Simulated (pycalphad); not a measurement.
Phase fractions of Li-18.1Cu-70.5Al (at.%)

Source of the numbers: pycalphad with the COST 507 light-alloy database (1999); pressure 1 atm. These are 1990s assessments: newer ones move some temperatures and phases. Phase fractions are per mole of atoms.

```
T (K)  liquid  ALCULI_T1    fcc  ALCULI_TB
-----  ------  ---------  -----  ---------
860     1.000          -      -          -
780         -      0.283  0.390      0.326
700         -      0.312  0.374      0.314
620         -      0.334  0.364      0.301
540         -      0.350  0.359      0.291
```

Database names, with the compositions (at.%) that they take in these runs: ALCULI_T1: Al 50 Li 25 Cu 25; ALCULI_TB: Al 60 Cu 32 Li 8.
